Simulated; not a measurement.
A set of related cells and their band gap.

Cell A: PbO (P4/nmm), 4 atoms in the cell, k-point mesh 8×8×8 on the run's own vectors.
Space group P4/nmm, origin choice 1 (No. 129); a = b = 4.0340 Å, c = 4.9952 Å, α = β = γ = 90.00°

| atom | site | symmetry | x | y | z |
|---|---|---|---|---|---|
| Pb | 2c | 4mm | 0.5000 | 0.0000 | 0.2377 |
| O | 2a | -4m2 | 0.0000 | 0.0000 | 0.0000 |

Cell B: PbO (Pbcm), 8 atoms in the cell, k-point mesh 8×6×6 on the run's own vectors.
```cif
data_O4Pb4
_chemical_formula_sum 'Pb4 O4'
_space_group_name_H-M_alt 'Pbcm'
_space_group_IT_number 57
_space_group_name_Hall '-P 2c 2b'
_cell_length_a 5.88219
_cell_length_b 5.54021
_cell_length_c 4.79217
_cell_angle_alpha 90.000
_cell_angle_beta 90.000
_cell_angle_gamma 90.000
loop_
_atom_site_label
_atom_site_type_symbol
_atom_site_symmetry_multiplicity
_atom_site_Wyckoff_symbol
_atom_site_fract_x
_atom_site_fract_y
_atom_site_fract_z
_atom_site_occupancy
Pb1 Pb 4 d 0.23207 0.48934 0.25000 1
O1 O 4 d 0.14031 0.08886 0.25000 1
```

All numbers come from an electronic-structure code, plane waves with PAW, the program's default PAW set, cutoff 500 eV. The structures are at rest with PBE+D3(BJ); other levels are single points on them. Neutral cells; Fermi-Dirac smearing of at most 0.05 eV in the solids, energies taken to zero width. The lattices are those relaxed with PBE+D3(BJ), so at other levels the solids can be strained. The structures are the rest points that the relaxations reached, not proven lowest. The runs are scalar-relativistic, without spin-orbit coupling. A dispersion term ran beside these levels; it doesn't touch the electrons. Gaps are highest filled to lowest empty Kohn-Sham level on the run's k-point mesh, states of defects and surfaces included; edges off the mesh make the true gap smaller, and under 0.08 eV counts as none; a gap is called direct where the least direct separation is within 0.02 eV of it.

Predict the band gap (eV) of each cell with r2SCAN.


```csv
system,r2SCAN
A,1.59 (indirect)
B,2.43 (indirect)
```

With r2SCAN the value of B exceeds that of A by 0.84 eV.
